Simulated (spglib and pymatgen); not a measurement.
## Li₂BiO₃: a form to analyse

The cell below is in an arbitrary setting: basis, origin, orientation and order of atoms are not standard.

```cif
data_BiLi2O3
_chemical_formula_sum 'Bi1 Li2 O3'
_space_group_name_H-M_alt 'P 1'
_space_group_IT_number 1
_cell_length_a 6.34708
_cell_length_b 6.34707
_cell_length_c 5.34127
_cell_angle_alpha 32.698
_cell_angle_beta 123.894
_cell_angle_gamma 100.222
loop_
_space_group_symop_operation_xyz
  'x, y, z'
loop_
_atom_site_label
_atom_site_type_symbol
_atom_site_fract_x
_atom_site_fract_y
_atom_site_fract_z
_atom_site_occupancy
Bi1 Bi 0.34906 0.31426 0.38219 1
Li1 Li 0.00532 0.15800 0.88219 1
Li2 Li 0.69280 0.47052 0.88219 1
O1 O 0.84906 0.81426 0.38219 1
O2 O 0.20123 0.96209 0.88219 1
O3 O 0.49689 0.66643 0.88219 1
```

Q: What is the symmetry of this crystal? Give space group, standard cell and sites.

A: Orthorhombic, point group mmm, Pearson symbol oS12; the primitive cell holds 6 atoms. Sites, in one of the equivalent choices of origin:

Space group Cmmm (No. 65); a = 4.387 Å, b = 9.740 Å, c = 3.429 Å, α = β = γ = 90.00°

```csv
atom,site,symmetry,x,y,z
Li,4j,m2m,0.5000,0.1563,0.5000
Bi,2a,mmm,0.0000,0.0000,0.0000
O,4j,m2m,0.5000,0.3522,0.5000
O,2b,mmm,0.0000,0.5000,0.0000
```

Structure: Materials Project mp-753162, relaxed with DFT. Worked out with spglib and pymatgen to 0.01 Å.
